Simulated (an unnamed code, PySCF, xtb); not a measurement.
Homolysis of single bonds, series HS-X. All species are isolated molecules in the gas phase. One relaxed conformer stands for each flexible species; it need not be the lowest. Strings in code marks are SMILES.

Quantity: homolytic bond dissociation enthalpy at 298 K (no spin–orbit term), in kcal/mol. Enthalpy corrections at 298 K come from GFN2-xTB frequencies (xtb).

Level 1: B3LYP/3-21G // B3LYP-D3(BJ)/def2-TZVP (PySCF)
Level 2: BP86/6-31G* // B3LYP-D3(BJ)/def2-TZVP (PySCF)
Level 3: HF/STO-3G // B3LYP-D3(BJ)/def2-TZVP (PySCF)
Level 4: HF/cc-pVTZ // B3LYP-D3(BJ)/def2-TZVP (unnamed code)

```tsv
species	level 1	level 2	level 3	level 4
Si–S bond of `[SiH3]S`, giving `[SH]` and `[SiH3]`	67.8	82.5	78.7	60.9
C–C bond of `CC(=O)S` (O–C–S–H torsion 180°), giving `O=[C]S` (O–C–S–H torsion 180°) and `[CH3]`	80.3	79.9	69.9	55.4
C–S bond of `CS`, giving `[CH3]` and `[SH]`	65.3	75.5	63.6	42.1
C–S bond of `CC(=O)S` (O–C–S–H torsion 180°), giving `C[C]=O` and `[SH]`	60.2	73.0	57.7	42.7
O–S bond of `OS` (H–O–S–H torsion 91°), giving `[OH]` and `[SH]`	51.7	70.8	28.9	27.0
C–S bond of `O=CS` (O–C–S–H torsion 0°), giving `[CH]=O` and `[SH]`	63.2	76.8	62.7	45.1
C–S bond of `CCS` (C–C–S–H torsion 62°), giving `[CH2]C` and `[SH]`	64.5	72.9	60.5	41.3
C–O bond of `COS` (C–O–S–H torsion 82°), giving `[CH3]` and `[O]S`	72.9	55.1	62.5	31.6
C–Si bond of `C[Si](C)(C)S` (C–Si–S–H torsion 180°), giving `C[Si](C)S` (C–Si–S–H torsion 55°) and `[CH3]`	83.7	83.8	92.0	62.9
S–S bond of `SS` (H–S–S–H torsion 90°), giving `[SH]` and `[SH]`	35.6	61.7	42.1	30.0
C–O bond of `O=C(O)S` (S–C–O–H torsion -180°, O–C–S–H torsion 180°), giving `O=[C]S` (O–C–S–H torsion 180°) and `[OH]`	99.4	104.4	62.6	68.5
C–S bond of `O=C(O)S` (S–C–O–H torsion -180°, O–C–S–H torsion 180°), giving `O=[C]O` (O–C–O–H torsion 0°) and `[SH]`	65.1	77.7	64.8	49.8
```
